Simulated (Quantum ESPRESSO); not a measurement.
**Quadrupole interaction in Cs2RbScBr6**

```
Cs2RbScBr6
1.0
    0.00000     5.94837     5.94837
    5.94837     0.00000     5.94837
    5.94837     5.94837     0.00000
Cs Rb Sc Br
2 1 1 6
Direct
  0.75000   0.75000   0.75000
  0.25000   0.25000   0.25000
  0.50000   0.50000   0.50000
  0.00000   0.00000   0.00000
  0.77603   0.22397   0.22397
  0.22397   0.77603   0.77603
  0.22397   0.77603   0.22397
  0.77603   0.22397   0.77603
  0.22397   0.22397   0.77603
  0.77603   0.77603   0.22397
```
The cell comes from the Materials Project (a computed structure). It is Cs2RbScBr6 in Fm-3m; whether this form has been observed was not checked. Stability against distortions was not tested. The run has no spin polarisation.

Computed: field gradients by a PBE PAW density (pw.x of a modified build of Quantum ESPRESSO, JTH datasets) with the all-electron reconstruction of Petrilli and co-workers, 20 Ha, k-mesh 4×4×4 through Γ.

```tsv
site	site symmetry	Vzz (a.u.)	η_Q	∣C_Q∣ (MHz)
Cs (atoms 1, 2)	-43m	0	–	0 (¹³³Cs)
Rb (atom 3)	m-3m	0	–	0 (⁸⁵Rb)
Sc (atom 4)	m-3m	0	–	0 (⁴⁵Sc)
Br (atoms 5, 6, 7, 8, 9, 10)	4mm	1.186	0.00	87.2 (⁷⁹Br)
```

Quadrupole moments taken as inputs (sizes, barn, from the tables of PySCF and pymatgen): ¹³³Cs 0.00343, ⁸⁵Rb 0.276, ⁴⁵Sc 0.22, ⁷⁹Br 0.313.

Convention: |Vzz| is the largest principal value, η_Q = (Vxx − Vyy)/Vzz, |C_Q| = |eQVzz/h|. Cores are frozen. Against all-electron runs on small test molecules, this scheme's |Vzz| missed by −5 % on Br.
